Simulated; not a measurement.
# Preparing Rb2LiBiF6 (Fm-3m) as a host crystal, part 3 of 3

Before any defect goes in: Rb2LiBiF6 (Fm-3m) at rest, and how it screens a charge.

Plane-wave PAW DFT, PBEsol; relaxation of the host's cell and atoms; PAW set soft_1 (the session's first sound run).

So far, mean electronic dielectric tensor: step 3 (dielectric tensors of the host) 2.50.

## 7. Defect free supercell relaxed from displaced atoms

This step: plane-wave PAW DFT, PBEsol; relaxation of the defect-free supercell from random displacements, a test of the host's stability; PAW set soft_1.

pristine.rattled/input.yaml reads:

```yaml
crystal:
  lattice:
    - [8.6722738717, 0.0, 0.0]
    - [0.0, 8.6722738717, 0.0]
    - [0.0, 0.0, 8.6722738717]
  atoms:
    - { symbol: Rb, position: [0.25, 0.25, 0.25] }
    - { symbol: Rb, position: [0.25, 0.75, 0.75] }
    - { symbol: Rb, position: [0.75, 0.25, 0.75] }
    - { symbol: Rb, position: [0.75, 0.75, 0.25] }
    - { symbol: Rb, position: [0.25, 0.25, 0.75] }
    - { symbol: Rb, position: [0.25, 0.75, 0.25] }
    - { symbol: Rb, position: [0.75, 0.25, 0.25] }
    - { symbol: Rb, position: [0.75, 0.75, 0.75] }
    - { symbol: Li, position: [0.0, 0.0, 0.5] }
    - { symbol: Li, position: [0.0, 0.5, 0.0] }
    - { symbol: Li, position: [0.5, 0.0, 0.0] }
    - { symbol: Li, position: [0.5, 0.5, 0.5] }
    - { symbol: Bi, position: [0.0, 0.0, 0.0] }
    - { symbol: Bi, position: [0.0, 0.5, 0.5] }
    - { symbol: Bi, position: [0.5, 0.0, 0.5] }
    - { symbol: Bi, position: [0.5, 0.5, 0.0] }
    - { symbol: F, position: [0.0, 0.0, 0.2597060073] }
    - { symbol: F, position: [0.0, 0.5, 0.7597060073] }
    - { symbol: F, position: [0.5, 0.0, 0.7597060073] }
    - { symbol: F, position: [0.5, 0.5, 0.2597060073] }
    - { symbol: F, position: [0.2402939927, 0.0, 0.5] }
    - { symbol: F, position: [0.2402939927, 0.5, 0.0] }
    - { symbol: F, position: [0.7402939927, 0.0, 0.0] }
    - { symbol: F, position: [0.7402939927, 0.5, 0.5] }
    - { symbol: F, position: [0.0, 0.0, 0.7402939927] }
    - { symbol: F, position: [0.0, 0.5, 0.2402939927] }
    - { symbol: F, position: [0.5, 0.0, 0.2402939927] }
    - { symbol: F, position: [0.5, 0.5, 0.7402939927] }
    - { symbol: F, position: [0.0, 0.2597060073, 0.0] }
    - { symbol: F, position: [0.0, 0.7597060073, 0.5] }
    - { symbol: F, position: [0.5, 0.2597060073, 0.5] }
    - { symbol: F, position: [0.5, 0.7597060073, 0.0] }
    - { symbol: F, position: [0.0, 0.2402939927, 0.5] }
    - { symbol: F, position: [0.0, 0.7402939927, 0.0] }
    - { symbol: F, position: [0.5, 0.2402939927, 0.0] }
    - { symbol: F, position: [0.5, 0.7402939927, 0.5] }
    - { symbol: F, position: [0.2597060073, 0.0, 0.0] }
    - { symbol: F, position: [0.2597060073, 0.5, 0.5] }
    - { symbol: F, position: [0.7597060073, 0.0, 0.5] }
    - { symbol: F, position: [0.7597060073, 0.5, 0.0] }
basis:
  ecutwfc: 420
  xc_grid: 2
hamiltonian:
  xc: pbesol
  pseudopotentials: { kind: paw, paw: { folder: soft_1 }, xc_functional: pbe }
kpoints:
  mp_grid: { grid: [1, 1, 1], shift: [0.25, 0.25, 0.25] }
scf:
  occupations: { method: fermi_dirac, width: 0.01 }
  max_iter: 80
output:
  forces: true
relax:
  f_tol: 0.01
  max_steps: 120
  random_displacement: { amplitude: 0.08, seed: 5782 }
checkpoint:
  write: "../pristine.rattled.run"
  compress: false
  write_wavefunctions: false
  write_every: 100000
```

On the command line:

```bash
dft run input.yaml --threads 4 --pin off --max-ram 15073MiB --backend cpu --events-out ev --progress --plain --runs-dir out
```

Numbers of over 12 decimals in the logs are rounded to 6 here.

Output:

```text
[...]
Crystal: 40 atoms, lattice volume = 652.227 Å³
Basis set: ecut = 420 eV, 12893 PW (Γ), exchange–correlation on 120×120×120 points (8 copies of the dense FFT grid, shifted against one another)
Bands: 196, of which v1, the nominal top of the filled ones, is band 156 counted from 1 (155 counted from 0)
Symmetry: 1 space group operations
k-points: 1
[...]
SCF iter   1: F=—  HF=-94806.030442 eV  |F-HF|=—  |Δ(HF+E_count)|=         —  Δρ=1.34e-1  dr2=1.05e2  ethr=3.10e-3  ⟨swp⟩=6.0  Hψ=840  notcnv=0  defer=22
[...]
SCF iter   9: F=-94775.543774 eV  HF=-94775.543774 eV  |F-HF|=6.02e-9  |Δ(HF+E_count)|=   6.71e-7  Δρ=5.49e-6  dr2=2.43e-7  ethr=8.01e-10  ⟨swp⟩=4.0  Hψ=513  notcnv=0
SCF 1 converged in 9 iterations: F = -94775.543774 eV  dr2 = 2.43e-7
[...]
relax step   1: F+E_penalty+E_count = -94775.54377382 eV  Δ(F+E_penalty+E_count) = +0.000e0 eV  max|allowed force component| = 1.055e0 eV/Å  Δτ_max = 0.0000 Å  (9 SCF iters, dr2 threshold 2.50e-6 eV, accepted)
[...]
relax step   2: F+E_penalty+E_count = -94775.82840155 eV  Δ(F+E_penalty+E_count) = -2.846e-1 eV  max|allowed force component| = 3.779e-1 eV/Å  Δτ_max = 0.1993 Å  (7 SCF iters, dr2 threshold 6.96e-5 eV, accepted)
relax step   3: F+E_penalty+E_count = -94775.95440206 eV  Δ(F+E_penalty+E_count) = -1.260e-1 eV  max|allowed force component| = 1.463e-2 eV/Å  Δτ_max = 0.1474 Å  (7 SCF iters, dr2 threshold 8.92e-6 eV, accepted)
relax step   4: F+E_penalty+E_count = -94775.95440254 eV  Δ(F+E_penalty+E_count) = -4.843e-7 eV  max|allowed force component| = 1.467e-2 eV/Å  Δτ_max = 0.0000 Å  (4 SCF iters, accepted)
relax step   5: F+E_penalty+E_count = -94775.95258401 eV  Δ(F+E_penalty+E_count) = +1.819e-3 eV  max|allowed force component| = 2.307e-2 eV/Å  Δτ_max = 0.0254 Å  (7 SCF iters, rejected (line search))
relax step   6: F+E_penalty+E_count = -94775.95501944 eV  Δ(F+E_penalty+E_count) = -6.169e-4 eV  max|allowed force component| = 2.267e-2 eV/Å  Δτ_max = 0.0118 Å  (7 SCF iters, accepted)
relax step   7: F+E_penalty+E_count = -94775.95531433 eV  Δ(F+E_penalty+E_count) = -2.949e-4 eV  max|allowed force component| = 6.023e-4 eV/Å  Δτ_max = 0.0043 Å  (5 SCF iters, dr2 threshold 5.14e-7 eV, accepted)
[...]
SCF iter   3: F=-94775.955314 eV  HF=-94775.955314 eV  |F-HF|=1.90e-8  |Δ(HF+E_count)|=   2.92e-9  Δρ=3.21e-6  dr2=4.45e-8  ethr=3.21e-11  ⟨swp⟩=3.0  Hψ=512  notcnv=0
SCF 8 converged in 3 iterations: F = -94775.955314 eV  dr2 = 4.45e-8
relax step   8: F+E_penalty+E_count = -94775.95531437 eV  Δ(F+E_penalty+E_count) = -4.646e-8 eV  max|allowed force component| = 5.883e-4 eV/Å  Δτ_max = 0.0000 Å  (3 SCF iters, accepted)
SCF converged after 3 iterations
Free energy (F): -94775.955314 eV
[...]
Internal energy: -94775.955314 eV  (E = F + TS)
E sigma→0 (E₀):  -94775.955314 eV
Fermi energy:    6.484539 eV
[...]
--- Forces (eV/Å), atoms counted from 1 ---
  atom   1  Rb    -0.00008140    -0.00018003    -0.00014890
  atom   2  Rb     0.00016077     0.00004845     0.00000302
  atom   3  Rb    -0.00003252    -0.00008586    -0.00003568
  atom   4  Rb     0.00014078     0.00011427     0.00004467
  atom   5  Rb     0.00015698    -0.00004478     0.00005065
  atom   6  Rb    -0.00012671     0.00014628     0.00002192
  atom   7  Rb     0.00013635    -0.00011243     0.00000441
  atom   8  Rb    -0.00015662     0.00010649    -0.00013458
  atom   9  Li    -0.00001422     0.00003554     0.00003347
  atom  10  Li    -0.00025611     0.00016529    -0.00011305
  atom  11  Li     0.00029835    -0.00016066     0.00001596
  atom  12  Li     0.00002873    -0.00018457     0.00004649
  atom  13  Bi    -0.00047871    -0.00033963    -0.00053197
  atom  14  Bi    -0.00017164    -0.00013954     0.00045905
  atom  15  Bi     0.00025593     0.00022385    -0.00031010
  atom  16  Bi     0.00058705     0.00032674     0.00032655
  atom  17  F     -0.00015765     0.00015840     0.00036553
  atom  18  F      0.00022778     0.00005396     0.00010522
  atom  19  F     -0.00047310    -0.00036444     0.00041678
  atom  20  F      0.00010685    -0.00026050    -0.00011824
  atom  21  F     -0.00038464    -0.00010900    -0.00034505
  atom  22  F     -0.00039114     0.00010143     0.00033377
  atom  23  F      0.00005463     0.00015113    -0.00011451
  atom  24  F     -0.00015241    -0.00016447     0.00038097
  atom  25  F      0.00030698     0.00005239     0.00038350
  atom  26  F     -0.00020074    -0.00006753    -0.00049085
  atom  27  F      0.00016776     0.00012480    -0.00009176
  atom  28  F     -0.00034794     0.00019368    -0.00037909
  atom  29  F      0.00015204     0.00042824    -0.00011900
  atom  30  F      0.00010329     0.00001884    -0.00034208
  atom  31  F     -0.00018079     0.00021927     0.00013140
  atom  32  F      0.00012076     0.00007344     0.00011666
  atom  33  F      0.00023647     0.00005217     0.00007167
  atom  34  F     -0.00008140    -0.00002975     0.00019991
  atom  35  F     -0.00018171    -0.00018428    -0.00009777
  atom  36  F      0.00005308    -0.00033622    -0.00009727
  atom  37  F      0.00029823    -0.00004545     0.00022144
  atom  38  F      0.00025908     0.00004648    -0.00022382
  atom  39  F      0.00002826     0.00016117     0.00018559
  atom  40  F     -0.00005945    -0.00012490    -0.00025146
  max |Σ_I F_I| component: 6.83e-5 eV/Å
--- Relaxed structure (8 steps of the walk, 7 accepted, 0 SCFs on fresh bases) ---
  F+E_penalty+E_count = -94775.95531437 eV   max|allowed force component| = 5.883e-4 eV/Å
  atoms:
    - { symbol: Rb, position: [0.250662, 0.248883, 0.250066] }
    - { symbol: Rb, position: [0.250623, 0.748874, 0.750047] }
    - { symbol: Rb, position: [0.750659, 0.248875, 0.750047] }
    - { symbol: Rb, position: [0.750628, 0.748874, 0.250040] }
    - { symbol: Rb, position: [0.250810, 0.249047, 0.750212] }
    - { symbol: Rb, position: [0.250836, 0.749046, 0.250227] }
    - { symbol: Rb, position: [0.750817, 0.249053, 0.250223] }
    - { symbol: Rb, position: [0.750839, 0.749047, 0.750243] }
    - { symbol: Li, position: [0.000725, -0.001045, 0.500144] }
    - { symbol: Li, position: [0.000754, 0.498949, 0.000142] }
    - { symbol: Li, position: [0.500718, -0.001021, 0.000134] }
    - { symbol: Li, position: [0.500741, 0.498983, 0.500127] }
    - { symbol: Bi, position: [0.000742, -0.001039, 0.000146] }
    - { symbol: Bi, position: [0.000732, 0.498966, 0.500127] }
    - { symbol: Bi, position: [0.500741, -0.001038, 0.500145] }
    - { symbol: Bi, position: [0.500732, 0.498959, 0.000125] }
    - { symbol: F, position: [0.001522, -0.000861, 0.259859] }
    - { symbol: F, position: [0.000198, 0.499147, 0.759848] }
    - { symbol: F, position: [0.501545, -5.014155144355054e-5, 0.759856] }
    - { symbol: F, position: [0.500194, 0.499933, 0.259850] }
    - { symbol: F, position: [0.241023, -0.001015, 0.500516] }
    - { symbol: F, position: [0.241018, 0.498376, -0.000847] }
    - { symbol: F, position: [0.741021, -0.001619, 0.000491] }
    - { symbol: F, position: [0.741014, 0.498994, 0.499139] }
    - { symbol: F, position: [-4.8936601326799776e-5, -0.001243, 0.740417] }
    - { symbol: F, position: [0.001291, 0.498770, 0.240414] }
    - { symbol: F, position: [0.499953, -0.001984, 0.240420] }
    - { symbol: F, position: [0.501293, 0.498003, 0.740413] }
    - { symbol: F, position: [0.000589, 0.258677, 0.000372] }
    - { symbol: F, position: [0.001161, 0.758684, 0.500397] }
    - { symbol: F, position: [0.501182, 0.258681, 0.499593] }
    - { symbol: F, position: [0.500572, 0.758679, -0.000398] }
    - { symbol: F, position: [0.000281, 0.239241, 0.499906] }
    - { symbol: F, position: [0.000894, 0.739239, -0.000104] }
    - { symbol: F, position: [0.500887, 0.239243, 0.000672] }
    - { symbol: F, position: [0.500291, 0.739244, 0.500668] }
    - { symbol: F, position: [0.260460, -0.000467, -0.000221] }
    - { symbol: F, position: [0.260452, 0.498952, 0.501095] }
    - { symbol: F, position: [0.760459, -0.001061, 0.499781] }
    - { symbol: F, position: [0.760456, 0.499536, 0.001104] }
```

The job ended after 35 s (4 threads of Arm Neoverse V2, shared host; peak memory 1 GiB).

Relaxation path:

| step | energy less that of the first step (eV) | largest force component (eV/Å) |
| --- | --- | --- |
| 1 | 0.0000 | 1.0555 |
| 2 | -0.2846 | 0.3779 |
| 3 | -0.4106 | 0.0146 |
| 4 | -0.4106 | 0.0147 |
| 5 | -0.4088 | 0.0231 |
| 6 | -0.4112 | 0.0227 |
| 7 | -0.4115 | 0.0006 |
| 8 | -0.4115 | 0.0006 |

Relaxation step 5 was tried and not accepted.

The atoms that moved most (Å, from the sites as typed, ahead of the random displacement, the mean shift of all atoms taken out):

| atom | dx | dy | dz | length |
| --- | --- | --- | --- | --- |
| F19 | 0.007 | 0.009 | 0.000 | 0.011 |
| F27 | -0.007 | -0.008 | 0.000 | 0.011 |
| F22 | 0.000 | -0.005 | -0.009 | 0.010 |
| F40 | 0.000 | 0.005 | 0.008 | 0.010 |
| F20 | -0.005 | 0.008 | 0.000 | 0.010 |
| F28 | 0.005 | -0.008 | 0.000 | 0.010 |
| F24 | 0.000 | 0.000 | -0.009 | 0.009 |
| F38 | 0.000 | 0.000 | 0.008 | 0.008 |

Final coordinates:

```xyz
40
Lattice="8.6723 0.0000 0.0000 0.0000 8.6723 0.0000 0.0000 0.0000 8.6723" Properties=species:S:1:pos:R:3 pbc="T T T"
Rb    2.1738    2.1584    2.1686
Rb    2.1735    6.4944    6.5046
Rb    6.5099    2.1583    6.5046
Rb    6.5096    6.4944    2.1684
Rb    2.1751    2.1598    6.5060
Rb    2.1753    6.4959    2.1700
Rb    6.5113    2.1599    2.1700
Rb    6.5115    6.4959    6.5063
Li    0.0063   -0.0091    4.3374
Li    0.0065    4.3270    0.0012
Li    4.3424   -0.0089    0.0012
Li    4.3426    4.3273    4.3372
Bi    0.0064   -0.0090    0.0013
Bi    0.0063    4.3272    4.3372
Bi    4.3426   -0.0090    4.3374
Bi    4.3425    4.3271    0.0011
F     0.0132   -0.0075    2.2536
F     0.0017    4.3287    6.5896
F     4.3495   -0.0004    6.5897
F     4.3378    4.3356    2.2535
F     2.0902   -0.0088    4.3406
F     2.0902    4.3220   -0.0073
F     6.4263   -0.0140    0.0043
F     6.4263    4.3274    4.3287
F    -0.0004   -0.0108    6.4211
F     0.0112    4.3255    2.0849
F     4.3357   -0.0172    2.0850
F     4.3473    4.3188    6.4211
F     0.0051    2.2433    0.0032
F     0.0101    6.5795    4.3396
F     4.3464    2.2433    4.3326
F     4.3411    6.5795   -0.0035
F     0.0024    2.0748    4.3353
F     0.0077    6.4109   -0.0009
F     4.3438    2.0748    0.0058
F     4.3387    6.4109    4.3419
F     2.2588   -0.0041   -0.0019
F     2.2587    4.3270    4.3456
F     6.5949   -0.0092    4.3342
F     6.5949    4.3321    0.0096
```

The relaxation ends 10 meV an atom lower than the displaced start, with a largest force component of 5.9e-4 eV/Å.

## 8. Results

| Item | Value |
| --- | --- |
| primitive cell vectors, lengths | 6.132, 6.132, 6.132 Å |
| electronic dielectric constant | 2.50 |
| static dielectric constant | 13.39 |
| gap on the k-mesh of the response run (PBEsol) | 4.94 eV |
| supercell relaxed in its symmetry less the displaced and relaxed one | 0.000 eV |
| energy an atom at one point at (¼, ¼, ¼) less that on the dense mesh | 0.000 eV |

Step 7: The energy fell by 0.412 eV from the randomly displaced start; against the sites as typed, F19 ends farthest off, by 0.01 Å, once the mean shift is taken out. The displaced cell ends within 0.01 eV of the symmetric one relaxed in its symmetry, so no lower structure shows in this supercell. The k-mesh can miss the band edges, so this gap is an upper bound at this level. All at zero temperature.

[Logs are printed without paths, hosts, clocks, repeated set-up lines and the standing remarks that a program may print on its own settings, such as how far it seeks lower states.]

[Hosts, paths, dates, database ids (printed as entryN), source tags and the programs' standing remarks are cut or masked in the printed files.]

[Runs of the host that timed out are not shown.]

[For some hosts the program warned that the k-mesh of the response run may be too coarse for force constants and the static dielectric constant; such warnings are not always shown.]
